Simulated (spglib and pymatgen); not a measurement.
A powder of HoCuSb2 is tetragonal.

Simulated powder pattern, Cu Kα, λ = 1.54184 Å (kinematic, ideal powder, no thermal factors, no anomalous dispersion; the 18 strongest lines at most, above 1 %, up to 2θ = 90°):

```
2θ (°)  I/Imax (%)
------  ----------
22.65          6.7
27.31          7.7
27.66           15
30.89           11
34.53           21
34.82          100
36.69         10.0
42.18           41
50.98          5.5
51.19          5.4
51.27           16
55.61           11
57.12           11
61.18           13
64.87          5.6
68.49           13
72.36           23
86.01          5.4
```

**Question.** Assign Miller indices and find the cell.

**Answer.** Centring P, a = b = 4.2849 Å, c = 9.7975 Å, α = β = γ = 90.00°. Lines: 22.65° (101), 27.31° (003), 27.66° (102), 30.89° (111), 34.53° (103), 34.82° (112), 36.69° (004), 42.18° (200), 50.98° (203), 51.19° (212), 51.27° (105), 55.61° (213), 57.12° (204), 61.18° (220), 64.87° (116), 68.49° (215), 72.36° (312), 86.01° (217). The structure behind the pattern has space group P4/nmm, origin choice 1 (No. 129); the lines alone need not fix it.

The structure is the DFT-relaxed one (GGA, GGA+U or r2SCAN) of Materials Project entry mp-21015. By spglib and pymatgen, symprec 0.01 Å.
